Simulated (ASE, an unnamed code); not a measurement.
# Random rock-salt alloy of NbC and TiC (64 atoms): a single point

Wanted: forces, charges and levels of random rock-salt alloy of NbC and TiC (64 atoms).

Program: the unnamed code. Level of theory: Kohn-Sham DFT, r2SCAN, PAW (set soft_2), plane waves. Results are calculated unless marked as measured.

### Step 1. The starting structure

The cell holds 64 atoms: 16 Ti, 32 C and 16 Nb. Cell: a = 8.798 Å, b = 8.798 Å, c = 8.798 Å, α = 90.0°, β = 90.0°, γ = 90.0°. It derives from NbC (rock-salt) and TiC, repeated 2×2×2. Rock-salt NbC, 2 x 2 x 2 conventional cells, 16 of 32 Nb sites given to Ti at random (x = 0.500), lattice by Vegard's rule (a = 4.399 Å); not relaxed, displaced by a Gaussian of 0.02 Å.

What the set-up can't give: The host structure and its lattice constant were typed by rule, without a check against the phase diagram.

### Step 2. Plane-wave single point

The electrons are solved once, with the atoms held.

Input file input.yaml:

```yaml
crystal:
  lattice:
    - [8.798, 0.0, 0.0]
    - [0.0, 8.798, 0.0]
    - [0.0, 0.0, 8.798]
  atoms:
    - { symbol: Ti, position: [0.002, 0.99924, 0.00136] }
    - { symbol: C, position: [0.25231, 0.00285, 0.999] }
    - { symbol: Nb, position: [0.99948, 0.25152, 0.25091] }
    - { symbol: C, position: [0.25248, 0.25115, 0.25303] }
    - { symbol: Nb, position: [0.24843, 0.00362, 0.24897] }
    - { symbol: C, position: [0.00268, 0.00277, 0.24675] }
    - { symbol: Ti, position: [0.2473, 0.25412, 0.99802] }
    - { symbol: C, position: [0.00019, 0.25348, 0.99862] }
    - { symbol: Nb, position: [0.99906, 0.99993, 0.49986] }
    - { symbol: C, position: [0.25244, 0.00219, 0.49771] }
    - { symbol: Ti, position: [0.99943, 0.25382, 0.75142] }
    - { symbol: C, position: [0.25124, 0.25204, 0.7519] }
    - { symbol: Ti, position: [0.2519, 0.99708, 0.75044] }
    - { symbol: C, position: [0.99955, 0.00445, 0.7492] }
    - { symbol: Nb, position: [0.25132, 0.25077, 0.49706] }
    - { symbol: C, position: [0.99952, 0.244, 0.49992] }
    - { symbol: Nb, position: [0.0031, 0.50025, 0.99632] }
    - { symbol: C, position: [0.25133, 0.499, 0.99665] }
    - { symbol: Nb, position: [0.99521, 0.75291, 0.24904] }
    - { symbol: C, position: [0.24918, 0.74921, 0.25143] }
    - { symbol: Ti, position: [0.25229, 0.50182, 0.249] }
    - { symbol: C, position: [0.00188, 0.50389, 0.25169] }
    - { symbol: Nb, position: [0.25089, 0.75172, 0.99921] }
    - { symbol: C, position: [0.00201, 0.74946, 0.99928] }
    - { symbol: Nb, position: [0.00418, 0.4987, 0.50005] }
    - { symbol: C, position: [0.24568, 0.49908, 0.49899] }
    - { symbol: Ti, position: [0.00395, 0.75318, 0.74729] }
    - { symbol: C, position: [0.24862, 0.75022, 0.74829] }
    - { symbol: Ti, position: [0.24831, 0.50049, 0.74829] }
    - { symbol: C, position: [0.00464, 0.50144, 0.74441] }
    - { symbol: Nb, position: [0.25009, 0.75053, 0.50082] }
    - { symbol: C, position: [0.99633, 0.75156, 0.50041] }
    - { symbol: Ti, position: [0.5032, 0.99718, 0.9997] }
    - { symbol: C, position: [0.75081, 0.99703, 0.99742] }
    - { symbol: Ti, position: [0.50092, 0.24537, 0.24959] }
    - { symbol: C, position: [0.7471, 0.24812, 0.25008] }
    - { symbol: Nb, position: [0.74713, 0.00107, 0.24906] }
    - { symbol: C, position: [0.49751, 0.00295, 0.24781] }
    - { symbol: Nb, position: [0.75158, 0.24956, 0.99908] }
    - { symbol: C, position: [0.49923, 0.24512, 0.0016] }
    - { symbol: Ti, position: [0.49969, 0.00137, 0.49721] }
    - { symbol: C, position: [0.74892, 0.00271, 0.50029] }
    - { symbol: Nb, position: [0.49856, 0.25025, 0.74978] }
    - { symbol: C, position: [0.74451, 0.25146, 0.75067] }
    - { symbol: Nb, position: [0.75161, 0.0007, 0.74796] }
    - { symbol: C, position: [0.50092, 0.99729, 0.75154] }
    - { symbol: Ti, position: [0.74943, 0.24699, 0.50073] }
    - { symbol: C, position: [0.49981, 0.25287, 0.49831] }
    - { symbol: Nb, position: [0.50258, 0.50026, 0.00278] }
    - { symbol: C, position: [0.74797, 0.50168, 0.00037] }
    - { symbol: Ti, position: [0.50015, 0.74807, 0.2502] }
    - { symbol: C, position: [0.7504, 0.75165, 0.25297] }
    - { symbol: Ti, position: [0.75195, 0.49919, 0.25097] }
    - { symbol: C, position: [0.50394, 0.49545, 0.24801] }
    - { symbol: Ti, position: [0.75156, 0.74901, 0.00252] }
    - { symbol: C, position: [0.49745, 0.74639, 0.00221] }
    - { symbol: Nb, position: [0.49882, 0.50006, 0.49943] }
    - { symbol: C, position: [0.74934, 0.50038, 0.50422] }
    - { symbol: Ti, position: [0.49669, 0.74876, 0.75088] }
    - { symbol: C, position: [0.75347, 0.74982, 0.75156] }
    - { symbol: Ti, position: [0.75098, 0.49883, 0.75094] }
    - { symbol: C, position: [0.50069, 0.50038, 0.74899] }
    - { symbol: Nb, position: [0.74997, 0.75797, 0.49974] }
    - { symbol: C, position: [0.50022, 0.74924, 0.50381] }
kpoints:
  mp_grid: { grid: [2, 2, 2] }
hamiltonian:
  xc: r2scan
scf:
  occupations: { method: gaussian, width: 0.025 }
output:
  forces: true
  stress: true
  populations: true
  dos:
    method: { smearing: { sigma: 0.08 } }
    de: 0.1
    projected: { site_lists: { C: [C], Nb: [Nb], Ti: [Ti] } }
  eigenvalues: true
  write_density: true
  write_potential: true
  volumetric_format: npy
```

Command:

```console
dft run input.yaml --threads 8 --pin off --max-ram 15872MiB --backend cpu --events-out ev --progress --plain --runs-dir out
```

Numbers of over 12 decimals in the logs are rounded to 6 here.

Output:

```text
Engine: dft, aarch64-unknown-linux-gnu
Pseudopotentials: kind: paw
Pseudopotential: Ti, paw, valence charge 12, recommended cutoff 500 eV (meta_gga), Ti.paw
Pseudopotential: C, paw, valence charge 4, recommended cutoff 500 eV (meta_gga), C.paw
Pseudopotential: Nb, paw, valence charge 13, recommended cutoff 500 eV (meta_gga), Nb.paw
Functional definition: r2SCAN
  parameter k0 = 0.174
  parameter k1 = 0.065
  parameter a1 = 4.9479
  exchange = r2scan_x(k0 = k0, k1 = k1, a1 = a1)
  correlation = r2scan_c
Crystal: 64 atoms, lattice volume = 681.007 Å³
Basis set: ecut = 500 eV, 17269 PW (Γ), exchange–correlation on 288×288×288 points (64 copies of the dense FFT grid, shifted against one another)
Bands: 328, of which v1, the nominal top of the filled ones, is band 264 counted from 1 (263 counted from 0)
Symmetry: 1 space group operations
Space group: P1 (ITA 1), of the structure as read, at distance tolerance 8.8e-5 Å
k-points: 8
Non-local potential: Ti, projectors of the file, l = 0: 3, l = 1: 2, l = 2: 3, l = 3: 1
Non-local potential: C, projectors of the file, l = 0: 2, l = 1: 2, l = 2: 1
Non-local potential: Nb, projectors of the file, l = 0: 3, l = 1: 2, l = 2: 2, l = 3: 1
PAW form: soft (Blöchl's): semilocal exchange-correlation on the pseudo side does not see the compensation charge
PAW frozen core: Ti, regenerated for the run's functional (the file was generated under x = pbe(κ = 0.804, μ = 0.219515), c = pbe(β = 0.066725))
PAW frozen core: C, regenerated for the run's functional (the file was generated under x = pbe(κ = 0.804, μ = 0.219515), c = pbe(β = 0.066725))
PAW frozen core: Nb, regenerated for the run's functional (the file was generated under x = pbe(κ = 0.804, μ = 0.219515), c = pbe(β = 0.066725))
PAW one-centre angular grid: Ti, 590 points (default); XC on 160 Gauss nodes
PAW one-centre angular grid: C, 302 points (default); XC on 239 of its mesh's 2573 points in the sphere
PAW one-centre angular grid: Nb, 590 points (default); XC on 160 Gauss nodes
Initial density: superposition of atomic densities (neutral atoms: chi_scale 0, normalization atom), corrected by the library's trained network
Initial wavefunctions: pseudopotential atomic-orbital guess
Functional: x = r2scan, c = r2scan; τ floored in thin density (d = 2e-4 eV/Å³)
SCF iter   1: F=—  HF=-121191.233584 eV  |F-HF|=—  |Δ(HF+E_count)|=         —  Δρ=1.64e-2  dr2=2.26e0  dr2_τ=4.78e0  ethr=1.77e-3  ⟨swp⟩=5.0  Hψ=9704  notcnv=0  defer=230
preconditioner: auto → Kerker (q_TF=auto, 2.615 Å⁻¹)  [metal: Δε(μ)=0.004 eV  Ē_g=7.684 eV  σ=0.025 eV  W_gap=0.08  n_scr=202 (ndim 8)  ℏωp=23.5 eV  f_vac=0.000  D(μ)=53.58/eV (n_scr^D=618)]
SCF iter   2: F=—  HF=-121192.236369 eV  |F-HF|=—  |Δ(HF+E_count)|=    1.00e0  Δρ=6.12e-3  dr2=1.56e-1  dr2_τ=5.30e-2  ethr=4.27e-4  ⟨swp⟩=2.0  Hψ=4449  notcnv=0  defer=426
SCF iter   3: F=—  HF=-121192.273490 eV  |F-HF|=—  |Δ(HF+E_count)|=   3.71e-2  Δρ=3.49e-3  dr2=4.15e-2  dr2_τ=3.98e-3  ethr=2.96e-5  ⟨swp⟩=2.2  Hψ=3056  notcnv=0  defer=426
SCF iter   4: F=—  HF=-121192.297285 eV  |F-HF|=—  |Δ(HF+E_count)|=   2.38e-2  Δρ=9.93e-4  dr2=7.04e-3  dr2_τ=1.00e-3  ethr=7.85e-6  ⟨swp⟩=2.0  Hψ=3308  notcnv=0  defer=426
SCF iter   5: F=—  HF=-121192.300301 eV  |F-HF|=—  |Δ(HF+E_count)|=   3.02e-3  Δρ=5.11e-4  dr2=2.91e-3  dr2_τ=1.76e-4  ethr=1.33e-6  ⟨swp⟩=2.0  Hψ=4209  notcnv=0  defer=426
SCF iter   6: F=—  HF=-121192.300521 eV  |F-HF|=—  |Δ(HF+E_count)|=   2.20e-4  Δρ=2.09e-4  dr2=3.40e-4  dr2_τ=1.88e-5  ethr=5.51e-7  ⟨swp⟩=2.0  Hψ=3005  notcnv=0  defer=426
SCF iter   7: F=—  HF=-121192.300784 eV  |F-HF|=—  |Δ(HF+E_count)|=   2.63e-4  Δρ=9.76e-5  dr2=1.03e-4  dr2_τ=5.62e-6  ethr=6.44e-8  ⟨swp⟩=2.0  Hψ=3290  notcnv=0  defer=426
SCF iter   8: F=—  HF=-121192.300802 eV  |F-HF|=—  |Δ(HF+E_count)|=   1.82e-5  Δρ=3.68e-5  dr2=1.09e-5  dr2_τ=8.63e-7  ethr=1.95e-8  ⟨swp⟩=2.0  Hψ=3036  notcnv=0  defer=426
SCF iter   9: F=—  HF=-121192.301914 eV  |F-HF|=—  |Δ(HF+E_count)|=   1.11e-3  Δρ=1.24e-5  dr2=1.21e-6  dr2_τ=9.70e-8  ethr=2.07e-9  ⟨swp⟩=2.0  Hψ=3715  notcnv=0  defer=426
SCF iter  10: F=—  HF=-121192.301915 eV  |F-HF|=—  |Δ(HF+E_count)|=   1.00e-6  Δρ=7.71e-6  dr2=6.16e-7  dr2_τ=4.35e-8  ethr=2.29e-10  ⟨swp⟩=2.0  Hψ=4257  notcnv=0  defer=426
SCF iter  11: F=-121192.301915 eV  HF=-121192.301915 eV  |F-HF|=3.01e-9  |Δ(HF+E_count)|=   1.26e-8  Δρ=2.27e-6  dr2=4.46e-8  dr2_τ=3.45e-9  ethr=1.89e-11  ⟨swp⟩=12.2  Hψ=17944  notcnv=0
SCF 1 converged in 11 iterations: F = -121192.301915 eV  dr2 = 4.46e-8
  greatest PAW one-centre occupation: 1.001 electrons in one spin orbital (limit 2), on the Ti atom at site 28 (counted from 0), in its partial waves of l = 1
SCF converged after 11 iterations
Free energy (F): -121192.301915 eV
Harris-Foulkes:  -121192.301915 eV  (|F-HF|=3.01e-9)
Internal energy: -121192.287364 eV  (E = F + TS)
E sigma→0 (E₀):  -121192.294639 eV
Entropy (-TS):   -0.014551 eV (-0.227 meV/atom)
Fermi energy:    17.281858 eV
--- Per-component energies (eV) ---
  E_band       = -2712.369675
  E_kinetic    = 13569.722374
  E_local      = -23575.835455  (includes V_loc(G=0)·N_el)
  E_nonlocal   = 2786.189028
  E_hartree    = 8430.878556
  E_xc         = -5782.202566
  E_vxc        = -8081.340942  (∫ρ·V_xc dr)
  E_paw        = -69533.808997  (= ΣΔE_a)
  E_vpaw       = -4760.999425  (= ΣTr[D̂ρ^β])
  E_aug_tail   = 0.001703  (compensation charges beyond the density's cutoff)
  E_vtau       = 488.138549  (kinetic-family band-sum trace: ∫τ·v_τ [+ j·A + Jᵃ·Aᵃ] dr)
  E_ewald      = -47079.305042
  E_core_change = -7.926965  (= ΣΔE_core)
  E_smearing   = -0.014551  (= −TS)
  E_closure    = 0.000000  (closes the sum)
  Σ components = -121192.301915   (vs F -121192.301915, Δ=0.00e0)
--- Forces (eV/Å), atoms counted from 1 ---
  atom   1  Ti    -0.15483329     0.23087723    -0.67075458
  atom   2  C     -0.26090187     0.11079428    -0.28896774
  atom   3  Nb    -0.20103374    -0.04890173    -0.49534968
  atom   4  C      0.01503411     0.54914480    -0.81184046
  atom   5  Nb     0.65393761    -0.59057297    -0.37889670
  atom   6  C     -0.36231749    -0.13602503    -0.07486823
  atom   7  Ti     0.29242939    -0.60438010    -0.00731793
  atom   8  C      0.32001769    -0.77090164    -0.14437006
  atom   9  Nb     0.29052653     0.39911886     0.34978641
  atom  10  C      0.01695982    -0.13182534     0.53753176
  atom  11  Ti     0.39697663    -0.59422183    -0.22219912
  atom  12  C     -0.57850830    -0.10353292    -0.03366115
  atom  13  Ti    -0.18033746     0.65894382     0.19196030
  atom  14  C      0.64694441    -0.42487746     0.32804404
[...]
atom  63  Nb    -0.67113570    -1.22548054     0.47125268
  atom  64  C     -0.03971160     0.60459268    -0.43393160
  max |Σ_I F_I| component: 4.39e-5 eV/Å
--- Stress (GPa, compression-positive) ---
        3.529303      -0.019176      -0.134089
       -0.019176       3.125597       0.170833
       -0.134089       0.170833       3.315004
  P = ⅓ Tr σ = 3.3233 GPa (33.233 kbar)
--- Band table (eV; the first three rows and the last of 8) ---
  k-point 0: bands = ["-42.5494", "-42.5219", "-42.5069", "-42.5059", [... 312 levels ...], "19.8502", "19.8543", "19.8693", "19.8803", "19.9105", "19.9236", "19.9469", "20.1167", "20.1326", "20.1461", "20.1959", "20.2151"]
[...]
--- Löwdin populations: 64 sites ---
  site symbol       q [e]
     0     Ti     11.0813
     1      C      4.7933
     2     Nb     12.2976
[...]
63      C      4.7638
  spilling = 0.002982 (of n_electrons = 528.000000)
```

Wall time 79 s (8 threads of Arm Neoverse V2, shared host); peak memory 11 GiB.

In the SCF lines HF is the Harris–Foulkes energy and dr2 the Hartree energy of the density residual, in eV; the loop may stop once dr2 is under the threshold and the program's other checks hold. Hψ counts applications of the Hamiltonian.

Read from the output:

- free energy: -121192.3019 eV
- free energy per atom: -1893.6297 eV/atom
- SCF cycles: 11
- pressure: 3.323 GPa
- r.m.s. force component: 0.3956 eV/Å
- longest force: 1.475 eV/Å
- Fermi energy: 17.28 eV
- levels partly filled by over 2 per cent: 15
- spilling of the projection: 0.002982

Length of the force by element:

```
element  coordination  atoms  mean length of the force (eV/Å)  spread  least   most
      C           all     32                            0.671   0.285  0.217   1.23
     Nb           all     16                            0.625   0.338  0.147   1.47
     Ti           all     16                            0.529   0.171  0.189  0.748
```

Löwdin charges by element (they lack the spilled electrons, 0.025 e an atom on average):

```
element  coordination  atoms  mean charge (e)  spread   least    most
      C           all     32           -0.764  0.0296  -0.804  -0.693
     Nb           all     16            0.708  0.0121   0.672   0.723
     Ti           all     16            0.918  0.0058   0.909   0.929
```

Charge against the make-up of the first shell:

```
Nb neighbours of C  atoms  mean charge (e)
                 2     10           -0.798
                 3     14           -0.764
                 4      6           -0.729
                 5      2           -0.699
```

States in the cell by windows of 1 eV, zero at the Fermi level; the larger projections on atomic orbitals stand beside the total:

```
from (eV)  to (eV)  total   C p  Ti d  Nb d   C s
      -18      -15    0.0   0.0   0.0   0.0   0.0
      -15      -14    0.2   0.0   0.0   0.0   0.1
      -14      -13    4.5   0.1   0.0   0.0   1.8
      -13      -12   18.5   0.3   0.8   3.5   9.7
      -12      -11   34.0   0.4   2.9   5.2  21.6
      -11      -10    6.8   0.1   0.5   0.3   5.3
      -10       -8    0.0   0.0   0.0   0.0   0.0
       -8       -7    1.1   0.5   0.1   0.3   0.0
       -7       -6   16.4   7.6   1.5   4.8   0.4
       -6       -5   33.0  17.4   2.9   8.7   0.6
       -5       -4   60.0  31.5   8.0  17.1   1.0
       -4       -3   52.6  25.3  13.4  11.9   0.6
       -3       -2   21.4  10.3   7.3   3.2   0.2
       -2       -1   11.6   6.9   2.2   2.1   0.0
       -1        0   12.6   3.5   4.0   4.9   0.0
        0        1   28.5   6.1  12.0   9.2   0.5
        1        2   43.7   6.4  23.8  12.2   0.5
```

The curve was stored every 0.10 eV, coarse against its broadening of 0.08 eV, so these counts are rough.

The stored curve holds about 273 of the 528 electrons; the rest, give or take the few that broadening carries across the Fermi level, lie in deeper levels below its range.

The levels nearest the highest filled one (over half full), pooled over k-points and spins:

```
level less the highest filled one (eV)  occupation
                               -0.0182        1.81
                               -0.0149        1.74
                               -0.0086        1.56
                               -0.0054        1.45
                               -8.0e-4        1.26
                                     0        1.22
                                0.0077       0.881
                                0.0216       0.349
                                0.0331       0.112
                                0.0347       0.094
                                 0.042       0.037
                                0.0473       0.017
```

Electrostatic potential energy in the ac plane at fractional y = 0.001, with atoms of Ti and C and Nb within 0.2 Å of it. With pseudopotentials it is smooth inside the atoms' cores, unlike the true potential.

Values in eV, 13 rows by 16 columns, each cell a mean:
```
-17  -2  13  -8 -23   9   8 -14 -18  -3  13 -10 -24   9   8 -13
  9  15  16  10   8  14  16  11   8  14  15   7   4  12  16  11
-23  10   7 -15 -19  -3  13 -11 -26   8   2 -38 -48 -14  11 -11
-36   7   5 -18 -21  -6  12 -19 -35   6  -2 -47 -57 -20   9 -21
  8  15  15   6   3  12  16  13  11  15  13  -1  -6   8  15  10
-36  -5  14   2  -7  12  10  -9 -12   3  14  -1  -9  11   4 -28
-61 -22   9 -27 -48   2   2 -20 -22  -7  10 -29 -46   3  -6 -54
-18   3  14   8   2  14  12  -2  -6   7  15   8   4  14   9 -12
  3  13   9 -14 -20   3  15   8   5  15   9 -15 -20   3  15   8
-48   1  -6 -54 -61 -21   8 -31 -45   4  -7 -55 -60 -20   9 -26
 -9  11   5 -27 -34  -4  14   0  -7  13   5 -27 -33  -3  14   1
  1  10  15  10   7  15  15   5   2  11  15  10   8  15  14   4
-21  -7  11 -20 -39   5   5 -18 -21  -7  11 -21 -37   6   4 -18
```
Columns run along a (8.8 Å; values clipped at the 3rd and 97th percentile), rows up along c (8.8 Å). Atoms in or near the plane, at fractional coordinates: Ti at (0.00, 0.00), C at (0.25, 0.00), Nb at (0.25, 0.25), C at (0.00, 0.25), Nb at (0.00, 0.50), C at (0.25, 0.50), Ti at (0.25, 0.75), C at (0.00, 0.75), Ti at (0.50, 0.00), C at (0.75, 0.00), Nb at (0.75, 0.25), C at (0.50, 0.25), Ti at (0.50, 0.50), C at (0.75, 0.50) and more.

(Continued in part 2 of 2.)

[Logs are printed without paths, hosts, clocks, repeated set-up lines and the standing remarks that a program may print on its own settings, such as how far it seeks lower states.]

[Hosts, paths, dates, database ids (printed as entryN), source tags and the programs' standing remarks are cut or masked in the printed files.]
